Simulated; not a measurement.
Unnamed-code run on MgI2 (P3m1, 3 atoms in the cell): self-consistent single point

Method: PBE (plane waves, PAW; the unnamed code).

This input was run:

Input for the unnamed code:
```yaml
# MgI2
crystal:
  lattice:
    - [2.085375, -3.611975, 0.000000]
    - [2.085375, 3.611975, 0.000000]
    - [0.000000, 0.000000, 6.894300]
  atoms:
    - { symbol: Mg, position_ang: [0.000000, 0.000000, 0.049997] }
    - { symbol: I, position_ang: [2.085375, 1.203994, 1.668421] }
    - { symbol: I, position_ang: [2.085375, -1.203994, 5.225879] }
basis:
  ecutwfc: 30.9 Ry
kpoints:
  mp_grid: { grid: [7, 7, 4] }
hamiltonian:
  xc: pbe
  pseudopotentials: { kind: paw }
scf:
  occupations: { method: fermi_dirac, width: 0.0007 Ry }
output:
  forces: true
  eigenvalues: true
  stress: true
```

The program printed (abridged):

```
WARN the atoms were moved onto the symmetric positions of the space group found under crystal.symmetry.tolerance 1.0e-5 (fractional …
WARN dft: RAYON_NUM_THREADS=1 ignored (pool sized by the plan → 1); use --threads N
Pseudopotentials: kind: paw
Pseudopotential: Mg, paw, valence charge 10
Pseudopotential: I, paw, valence charge 17
Crystal: 3 atoms, lattice volume = 103.860 Å³
Basis set: ecut = 420.4159175005146 eV, 2009 PW (Γ), exchange–correlation on 60×60×96 points (8 copies of the dense FFT grid, shifted against one another)
Bands: 27, of which v1, the nominal top of the filled ones, is band 22 counted from 1 (21 counted from 0)
Symmetry: 6 space group operations
Space group: P3m1 (ITA 156), of the structure as read, at distance tolerance 4.7e-5 Å
k-points: 28 of 196 (time reversal used)
Initial density: superposition of atomic densities (neutral atoms: chi_scale 0, normalization atom), corrected by the library's trained network
Initial wavefunctions: pseudopotential atomic-orbital guess
Eigensolver: davidson
Functional: x = pbe(κ = 0.804, μ = 0.2195149727645171), c = pbe(β = 0.06672455060314922)
SCF iter   1: F=—  HF=-16952.781954 eV  |F-HF|=—  |Δ(HF+E_count)|=         —  Δρ=6.72e-4  dr2=2.44e-4  ethr=1.77e-3  ⟨swp⟩=8.4  Hψ=3865  notcnv=0
all-band conjugate gradients solve this SCF's bands
preconditioner: auto → Resta (q_TF=auto, 2.364 Å⁻¹)
SCF iter   2: F=—  HF=-16952.781259 eV  |F-HF|=—  |Δ(HF+E_count)|=   6.95e-4  Δρ=4.98e-4  dr2=4.75e-4  ethr=5.54e-7  ⟨swp⟩=3.0  Hψ=1948  notcnv=0  defer=28
SCF iter   3: F=—  HF=-16952.781220 eV  |F-HF|=—  |Δ(HF+E_count)|=   3.93e-5  Δρ=2.79e-4  dr2=1.10e-4  ethr=5.54e-7  ⟨swp⟩=2.4  Hψ=1215  notcnv=0  defer=28
SCF iter   4: F=—  HF=-16952.781275 eV  |F-HF|=—  |Δ(HF+E_count)|=   5.51e-5  Δρ=7.90e-5  dr2=1.00e-5  ethr=2.50e-7  ⟨swp⟩=3.0  Hψ=1570  notcnv=0  defer=28
SCF iter   5: F=—  HF=-16952.781277 eV  |F-HF|=—  |Δ(HF+E_count)|=   1.82e-6  Δρ=3.95e-5  dr2=3.54e-6  ethr=2.28e-8  ⟨swp⟩=3.0  Hψ=1402  notcnv=0  defer=28
SCF iter   6: F=—  HF=-16952.781276 eV  |F-HF|=—  |Δ(HF+E_count)|=   5.30e-7  Δρ=1.06e-5  dr2=2.30e-7  ethr=8.04e-9  ⟨swp⟩=3.0  Hψ=1336  notcnv=0  defer=28
SCF iter   7: F=-16952.781276 eV  HF=-16952.781276 eV  |F-HF|=7.28e-9  |Δ(HF+E_count)|=   2.96e-8  Δρ=2.55e-6  dr2=1.41e-8  ethr=2.27e-10  ⟨swp⟩=9.9  Hψ=3388  notcnv=0
SCF 1 converged in 7 iterations: F = -16952.781276 eV  dr2 = 1.41e-8
SCF converged after 7 iterations
Free energy (F): -16952.781276 eV
Harris-Foulkes:  -16952.781276 eV  (|F-HF|=7.28e-9)
Internal energy: -16952.781276 eV  (E = F + TS)
E sigma→0 (E₀):  -16952.781276 eV
Fermi energy:    6.528513 eV
--- Per-component energies (eV) ---
  E_band       = -1130.131400
  E_kinetic    = 453.809081
  E_local      = -5859.046394  (includes V_loc(G=0)·N_el)
  E_nonlocal   = -85.655789
  E_hartree    = 2759.624456
  E_xc         = -285.180162
  E_vxc        = -294.706926  (∫ρ·V_xc dr)
  E_paw        = -9926.292973  (= ΣΔE_a)
  E_vpaw       = -863.774852  (= ΣTr[D̂ρ^β])
  E_aug_tail   = -0.000017  (compensation charges beyond the density's cutoff)
  E_ewald      = -4010.039478
  E_smearing   = -0.000000  (= −TS)
  E_closure    = 0.000000  (closes the sum)
  Σ components = -16952.781276   (vs F -16952.781276, Δ=0.00e0)
--- Forces (eV/Å), atoms counted from 1 ---
  atom   1  Mg    -0.00000000     0.00000000    -0.27364036
  atom   2  I      0.00000000    -0.00000000     0.13021702
  atom   3  I      0.00000000     0.00000000     0.14341720
  max |Σ_I F_I| component: 6.14e-6 eV/Å
--- Stress (GPa, compression-positive) ---
        0.822696       0.000000      -0.000000
        0.000000       0.822696      -0.000000
       -0.000000      -0.000000       1.066972
  P = ⅓ Tr σ = 0.9041 GPa (9.041 kbar)
  The stress holds the Pulay correction. Without it, at fixed plane waves, as pw.x and ABINIT print it: P = 0.8908 GPa
--- Band table (eV; the first three rows and the last of 28) ---
  k-point 0: bands = ["-70.4872", "-38.9743", "-38.9743", "-38.9565", "-38.9565", "-38.9488", "-38.7648", "-38.7648", "-38.7571", "-38.7571", "-38.7533", "-37.2403", "-37.2398", "-37.2398", "-7.2858", "-6.5523", "1.2828", "4.2631", "4.2631", [...]
  k-point 1: bands = ["-70.4872", "-38.9743", "-38.9743", "-38.9565", "-38.9565", "-38.9488", "-38.7648", "-38.7648", "-38.7571", "-38.7571", "-38.7533", "-37.2403", "-37.2398", "-37.2398", "-7.2294", "-6.6306", "1.5939", "4.1252", "4.2934", [...]
  k-point 2: bands = ["-70.4872", "-38.9743", "-38.9743", "-38.9565", "-38.9565", "-38.9488", "-38.7648", "-38.7648", "-38.7571", "-38.7571", "-38.7533", "-37.2403", "-37.2398", "-37.2398", "-7.1542", "-6.7272", "2.0911", "3.3682", "4.3298", [...]
  k-point 27: bands = ["-70.4872", "-38.9740", "-38.9737", "-38.9567", "-38.9566", "-38.9484", "-38.7644", "-38.7642", "-38.7573", "-38.7572", "-38.7529", "-37.2408", "-37.2404", "-37.2398", "-6.5468", "-6.3069", "1.5000", "1.9817", "2.2839", [...]
```

The run converged in 7 iterations.

The starting cell has typed, rounded lattice constants, without a prior relaxation at this level. Its lattice was rescaled by up to half a per cent. One atom was moved a little off its site on purpose. Spin-orbit coupling is off. The unnamed code's pressure includes its estimate of the finite-basis (Pulay) stress.
